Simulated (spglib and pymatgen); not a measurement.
# Zn22Ni3: a form to analyse

Zn22Ni3: monoclinic, a = 13.2005 Å, b = 7.3253 Å, c = 7.5710 Å, α = 90.00°, β = 111.27°, γ = 90.00°.

Question: Give the spacings of the planes (-2 3 3) and (120) and the angle between them.

Answer: d(-2 3 3) = 1.755 Å, d(120) = 3.510 Å, angle between normals 46.8°; both lie in the zone [-6 3 -7].

Question: Compute d for (201) and (012) and their interplanar angle.

Answer: d(201) = 3.977 Å, d(012) = 3.178 Å, angle between normals 44.0°; both lie in the zone [-1 -4 2].

Question: Compute d for (211) and (0 -1 3) and their interplanar angle.

Answer: d(211) = 3.495 Å, d(0 -1 3) = 2.239 Å, angle between normals 58.5°; both lie in the zone [2 -3 -1].

The structure is the DFT-relaxed one (GGA, GGA+U or r2SCAN) of Materials Project entry mp-1207504. By spglib and pymatgen, symprec 0.01 Å.
